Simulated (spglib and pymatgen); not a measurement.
```cif
data_C9H9O18Tm3
_chemical_formula_sum 'Tm3 H9 C9 O18'
_space_group_name_H-M_alt 'R3m :H'
_space_group_IT_number 160
_space_group_name_Hall 'R 3 -2"'
_cell_length_a 10.36870
_cell_length_b 10.36870
_cell_length_c 3.93861
_cell_angle_alpha 90.000
_cell_angle_beta 90.000
_cell_angle_gamma 120.000
loop_
_atom_site_label
_atom_site_type_symbol
_atom_site_symmetry_multiplicity
_atom_site_Wyckoff_symbol
_atom_site_fract_x
_atom_site_fract_y
_atom_site_fract_z
_atom_site_occupancy
Tm1 Tm 3 a 0.00000 0.00000 0.99975 1
H1 H 9 b 0.17216 0.34432 0.18627 1
C1 C 9 b 0.02577 0.51289 0.12001 1
O1 O 9 b 0.26174 0.13087 0.01948 1
O2 O 9 b 0.08337 0.16674 0.50533 1
```

Q: Which lines does a powder of this crystal give with Cu Kα radiation (λ = 1.54184 Å)?

A: Simulated powder pattern, Cu Kα, λ = 1.54184 Å (kinematic, ideal powder, no thermal factors, no anomalous dispersion; the 30 strongest lines at most, above 1 %, up to 2θ = 90°):

```
2θ (°)  I/Imax (%)                    hkl
------  ----------  ---------------------
17.10          100             (1 1 -2 0)
24.68           32             (1 0 -1 1)
29.85           13             (3 0 -3 0)
30.18           31             (0 2 -2 1)
34.60           31             (2 2 -4 0)
34.90           40             (2 1 -3 1)
42.97           27             (1 3 -4 1)
46.34           14             (4 1 -5 0)
46.57           12             (4 0 -4 1)
47.25           15             (0 1 -1 2)
49.96           20             (3 2 -5 1)
50.61          6.8             (2 0 -2 2)
52.99          8.8             (3 3 -6 0)
53.82          8.1             (1 2 -3 2)
56.30          5.3             (0 5 -5 1)
59.30           10             (2 4 -6 1)
59.88          7.5             (3 1 -4 2)
62.01          3.9             (6 0 -6 0)
62.20          6.8             (5 1 -6 1)
64.84          5.7             (5 2 -7 0)
65.58          9.3             (2 3 -5 2)
67.79          4.1             (4 3 -7 1)
73.17          4.5             (1 6 -7 1)
73.70          5.4             (4 2 -6 2)
74.56          3.8             (1 1 -2 3)
78.40          4.6  (7 0 -7 1)+(3 5 -8 1)
79.76          4.2  (3 0 -3 3)+(0 3 -3 3)
80.81          3.9             (7 1 -8 0)
82.33          4.0             (2 2 -4 3)
89.95          6.7  (4 1 -5 3)+(1 4 -5 3)
```

The structure is the DFT-relaxed one (GGA, GGA+U or r2SCAN) of Materials Project entry mp-642999. Worked out with spglib and pymatgen to 0.01 Å.
